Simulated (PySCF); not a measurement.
Gas-phase reaction: SiHCl₂ + SiCl + 2 HF = SiH₃Cl + SiCl₂F₂

Method: PySCF energies plus ideal-gas RRHO corrections (1 bar). † marks an energy on the PBE0/def2-TZVP geometry and frequencies. CCSD(T) freezes the core. Open shells (unrestricted): SiHCl₂ (multiplicity 2), SiCl (multiplicity 2); the rest are closed-shell singlets. Spin-orbit splitting is ignored; it lowers the true energy and changes the entropy of SiCl. SiHCl₂: computed as isolated molecules; such fragments, hydroxides, amides, oligomers or adducts are transient or little studied in the gas. CCSD(T) isn't extrapolated to the basis-set limit.

ωB97X-V/def2-TZVP† gives ΔH°(298 K) = -756 kJ.

**Question.** What do PBE/def2-TZVP†, ωB97M-V/def2-TZVP†, CCSD(T)/def2-SVP† give?

**Answer.** PBE/def2-TZVP†: -680 kJ; ωB97M-V/def2-TZVP†: -743 kJ; CCSD(T)/def2-SVP†: -689 kJ. For scale, ΔH°(298 K) is -756 kJ at this level, -743 kJ at ωB97M-V/def2-TZVP†, and runs from -786 to -667 kJ over the 20 levels computed.
